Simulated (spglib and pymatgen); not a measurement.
An unreduced description of a crystal follows.

```
CELL_PARAMETERS angstrom
      0.00000     5.39238    -2.42511
      4.66994     8.08857     0.00000
      4.66994     2.69619    -4.85022
ATOMIC_POSITIONS crystal
  Al 0.38633 0.52581 0.76009
  Al 0.60631 0.97081 0.65010
  Al 0.49632 0.41582 0.20509
  B  0.99632 0.47081 0.70509
  B  0.99632 0.02662 0.70509
  B  0.10794 0.91500 0.14928
  B  0.88470 0.47081 0.26090
  O  0.61837 0.60181 0.42333
  O  0.99632 0.87843 0.70509
  O  0.99632 0.61950 0.70509
  O  0.88037 0.33981 0.23380
  O  0.18108 0.47081 0.11271
  O  0.67579 0.18905 0.83609
  O  0.11227 0.75257 0.17638
  O  0.31685 0.99952 0.57409
  O  0.29370 0.32212 0.55640
  O  0.37427 0.94210 0.98685
  O  0.81156 0.06319 0.29747
  O  0.69894 0.47081 0.85378
  Tm 0.49632 0.97081 0.20509
```

### Question
What is the symmetry of this crystal? Give space group, standard cell and sites.

### Answer
Trigonal, point group 32, Pearson symbol hR20; the primitive cell holds 20 atoms. Sites, in one of the equivalent choices of origin:

Space group R32, hexagonal axes (No. 155); a = 9.3399 Å, b = 9.3399 Å, c = 7.2753 Å, α = 90.00°, β = 90.00°, γ = 120.00°

```json
[
 {"atom": "Tm", "site": "3a", "symmetry": "32", "x": "0.0000", "y": "0.0000", "z": "0.0000"},
 {"atom": "Al", "site": "9d", "symmetry": ".2", "x": "0.0000", "y": "0.5550", "z": "0.0000"},
 {"atom": "B", "site": "9e", "symmetry": ".2", "x": "0.5558", "y": "0.5558", "z": "0.5000"},
 {"atom": "B", "site": "3b", "symmetry": "32", "x": "0.0000", "y": "0.0000", "z": "0.5000"},
 {"atom": "O", "site": "9e", "symmetry": ".2", "x": "0.4076", "y": "0.4076", "z": "0.5000"},
 {"atom": "O", "site": "9e", "symmetry": ".2", "x": "0.1487", "y": "0.1487", "z": "0.5000"},
 {"atom": "O", "site": "18f", "symmetry": "1", "x": "0.0321", "y": "0.2149", "z": "0.1862"}
]
```

Structure: Materials Project mp-13516, relaxed with DFT. Analysis: spglib and pymatgen, 0.01 Å.
